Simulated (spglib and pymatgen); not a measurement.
The cell below is in an arbitrary setting: basis, origin, orientation and order of atoms are not standard.

```cif
data_S2Tl2
_chemical_formula_sum 'S2 Tl2'
_space_group_name_H-M_alt 'P 1'
_space_group_IT_number 1
_cell_length_a 7.66041
_cell_length_b 4.00267
_cell_length_c 7.66041
_cell_angle_alpha 105.145
_cell_angle_beta 30.289
_cell_angle_gamma 90.000
loop_
_space_group_symop_operation_xyz
  'x, y, z'
loop_
_atom_site_label
_atom_site_type_symbol
_atom_site_fract_x
_atom_site_fract_y
_atom_site_fract_z
_atom_site_occupancy
S1 S 0.20637 0.45847 0.09794 1
S2 S 0.73617 0.98827 0.15754 1
Tl1 Tl 0.47127 0.72337 0.62774 1
Tl2 Tl 0.97127 0.22337 0.62774 1
```

Question: Find the space group, the conventional cell and the occupied Wyckoff positions.

Answer: Trigonal, point group -3m, Pearson symbol hR4; the primitive cell holds 4 atoms. Sites, in one of the equivalent choices of origin:

Space group R-3m, hexagonal axes (No. 166); a = 4.0027 Å, b = 4.0027 Å, c = 21.9106 Å, α = 90.00°, β = 90.00°, γ = 120.00°

```csv
atom,site,symmetry,x,y,z
Tl,3a,-3m,0.0000,0.0000,0.0000
Tl,3b,-3m,0.0000,0.0000,0.5000
S,6c,3m,0.0000,0.0000,0.2649
```

Coordinates from mp-998912 of the Materials Project (computed, not measured). (spglib and pymatgen; tolerance 0.01 Å.)
